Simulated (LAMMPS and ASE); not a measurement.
Interatomic potentials scored against PBE on 6 thermal frames of a melt or glass made from Si (diamond structure), 64 atoms, from CHGNet MD at 1520 K and 0 GPa (started from the melt; by its diffusion the run was liquid).

Reference: DFT, PBE, plane waves, the unnamed code's default PAW set, run with the unnamed code at one k-point, whose own sampling error enters the misses (most for metals); rms force 0.87 eV/Å, static pressure -0.6 GPa, which carries the basis error of a finite cutoff. Potentials ran in LAMMPS and ASE. The frames were drawn by CHGNet 0.3.0, which favours it. The MPtrj networks were trained on PBE and PBE+U, and their training set holds relaxations of crystals, many of these compositions among them. Potentials trained on another functional, or fitted to measurement, also carry the gap between that and the reference.

- CHGNet 0.3.0: CHGNet 0.3.0, trained on MPtrj (PBE and PBE+U)
- CHGNet r2SCAN: CHGNet transfer-learned on r2SCAN data
- MEAM library.meam-Si: classical MD, LAMMPS pair style meam, file library.meam (library.meam-Si)
- MEAM Si_1.meam.spline: classical MD, LAMMPS pair style meam/spline, file Si_1.meam.spline
- Si.sw: classical MD, LAMMPS pair style sw, file Si.sw
- SNAP Si_Zuo_JPCA2020.snap: classical MD, LAMMPS pair style snap, file Si_Zuo_JPCA2020.snap
- MEAM SiC.meam: classical MD, LAMMPS pair style meam, file SiC.meam (outside the ground it was made for)
- MEAM Si_2.meam.spline: classical MD, LAMMPS pair style meam/spline, file Si_2.meam.spline
- fitted Lennard-Jones: Lennard-Jones 12-6 pair potential, with sigma and epsilon fitted to these very forces
- SiO.tersoff: classical MD, LAMMPS pair style tersoff, file SiO.tersoff (outside the ground it was made for)
- SiCGe.tersoff-Si(D)-Ge: classical MD, LAMMPS pair style tersoff, file SiCGe.tersoff (SiCGe.tersoff-Si(D)-Ge)
- SiC.edip: classical MD, LAMMPS pair style edip/multi, file SiC.edip (outside the ground it was made for)

```
potential                  force RMSE (eV/Å)  RMSE over rms force  force correlation  relative energy RMSE (meV/atom)  static pressure miss (GPa)
-------------------------  -----------------  -------------------  -----------------  -------------------------------  --------------------------
CHGNet 0.3.0                            0.26                 0.29               0.96                              8.8                        -0.6
SNAP Si_Zuo_JPCA2020.snap               0.31                 0.36               0.93                              8.5                        +0.2
CHGNet r2SCAN                           0.35                 0.41               0.93                              9.4                        -2.7
fitted Lennard-Jones                    0.38                 0.44               0.90                               13                        +3.6
MEAM Si_1.meam.spline                   0.44                 0.51               0.87                               20                        -8.0
MEAM Si_2.meam.spline                   0.47                 0.53               0.85                               15                        -4.4
SiCGe.tersoff-Si(D)-Ge                   2.0                 2.32               0.76                               37                        -0.3
Si.sw                                    2.3                 2.60               0.72                               46                       +24.1
SiC.edip                                 2.4                 2.71               0.57                               47                       -10.3
SiO.tersoff                              3.4                 3.95               0.61                               19                       -22.5
MEAM library.meam-Si                     6.0                 6.90               0.82                               94                       +36.4
MEAM SiC.meam                            6.0                 6.90               0.82                               94                       +36.4
```

Caution: the potential MEAM library.meam-Si is a first-neighbour MEAM set with a 4 Å cutoff, used here without a parameter file and away from the static properties it was fitted to.

Caution: the potential MEAM SiC.meam is made for SiC, not for the elements.
